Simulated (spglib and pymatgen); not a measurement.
A powder of Sr2Cu6P5 is tetragonal.

Simulated powder pattern, Mo Kα, λ = 0.71073 Å (kinematic, ideal powder, no thermal factors, no anomalous dispersion; the 18 strongest lines at most, above 1 %, up to 2θ = 45°):

```tsv
2θ (°)	I/Imax (%)
14.45	16
15.29	49
15.56	93
16.59	29
17.25	84
19.94	100
21.81	41
23.84	17
25.22	24
26.05	32
28.34	34
30.29	15
31.27	15
32.49	21
33.02	14
33.37	24
36.05	15
39.33	22
```

Question: What lattice and cell parameters give these lines?

Answer: Centring I, a = 4.1056 Å, b = 4.1056 Å, c = 24.6300 Å, α = 90.00°, β = 90.00°, γ = 90.00°. Lines: 14.45° (112), 15.29° (107), 15.56° (114), 16.59° (0 0 10), 17.25° (116), 19.94° (200)+(0 0 12), 21.81° (1 1 10), 23.84° (1 0 13)+(215), 25.22° (217), 26.05° (2 0 10), 28.34° (220)+(2 0 12), 30.29° (1 1 16), 31.27° (2 1 13)+(305), 32.49° (314), 33.02° (2 2 10), 33.37° (316)+(1 1 18), 36.05° (3 1 10), 39.33° (2 0 20)+(2 2 16). The structure behind the pattern has space group I4/mmm (No. 139); the lines alone need not fix it.

Coordinates from mp-1104000 of the Materials Project (computed, not measured). Worked out with spglib and pymatgen to 0.01 Å.
